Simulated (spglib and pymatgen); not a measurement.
Film: DySnGe, Cmcm (No. 63), a = 4.2215 Å, b = 16.6924 Å, c = 4.0274 Å, α = β = γ = 90.00°.

Substrate: InP, F-43m (No. 216), a = b = c = 5.9039 Å, α = β = γ = 90.00°; face (110).

How well do low-index faces of DySnGe match InP (110)? Give a small common cell within about 3 % in length and 1 % in angle.

One answer among several that fit: lattice matching after Zur and McGill, cells up to 250 Å², about 3 % in length and 1 % in angle, strain as put on the film; geometry alone, chemistry at the interface ignored.

```
film face  film meshes  substrate meshes  area (Å²)  side 1 (Å)  side 2 (Å)  angle (°)  strain 1 (%)  strain 2 (%)
---------  -----------  ----------------  ---------  ----------  ----------  ---------  ------------  ------------
(100)                3                 8      197.2       11.81       16.70       90.0          -2.3          +0.0
(010)                3                 2       49.3        4.17       11.81       90.0          -1.1          -2.3
(001)                7                10      246.5       13.85       18.20       78.0          +2.9          -2.7
(110)                6                 8      197.2       14.46       14.46       70.5          -2.5          -2.5
```

InP: Structure: Materials Project mp-20351, relaxed with DFT.

Structure: Materials Project mp-1080405, relaxed with DFT. (spglib and pymatgen; tolerance 0.01 Å.)
